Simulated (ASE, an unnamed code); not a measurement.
KZnF3 (cubic perovskite), cell K8Zn8F24, started from the crystal [in the CHGNet run: it stayed crystalline; mean temperature 293 K (target 300 K); density 3.73 g/cm³, volume +8 % from the start crystal's], 300 K. 6 frames were taken from MD with the machine-learned potential CHGNet 0.3.0 run with ASE and computed both with PBE (unnamed code) and with the machine-learned potential CHGNet 0.3.0.

- plane-wave cutoff: 420 eV
- k-points: Γ only
- Fermi-Dirac width: 0.026 eV
- spin: not polarised; no spin-orbit coupling

The cell was prepared with CHGNet: settle: 800 steps of 1.5 fs, 300 K, Langevin with a Berendsen-type barostat every 10 steps; hold: 300 steps, 300 K, NVT (Langevin) at the mean cell. A crystal that survives a few picoseconds in a small periodic cell needn't be the stable phase at this temperature. On the run's last frame a denser k-mesh moved the forces by 0.006 eV/Å rms, the static pressure by 0.00 GPa and the free energy by 0 meV/atom, which is about how far such values are converged.

Question: How well does the machine-learned potential reproduce the DFT forces, energies and pressure here?

Answer: 
The rms force component in DFT is 0.35 eV/Å and the rms force difference, CHGNet less DFT comes out as 0.043 eV/Å. The relative force difference comes out as 12 %. The slope of CHGNet against DFT forces is 0.93 and the rms difference of relative energies is 0.3 meV/atom. The spread of DFT energies over the frames is 4.1 meV/atom, the static pressure, CHGNet less DFT is +0.23 GPa and the force difference by element is F 0.040, K 0.035, Zn 0.057 eV/Å.
Forces are off by 12 % of their rms size. The potential was trained on another code's PBE and PBE+U relaxation paths of database crystals (MPtrj), so part of the difference is that of settings: a denser k-mesh moves the DFT forces of one frame by 0.006 eV/Å rms and its pressure by 0.00 GPa.
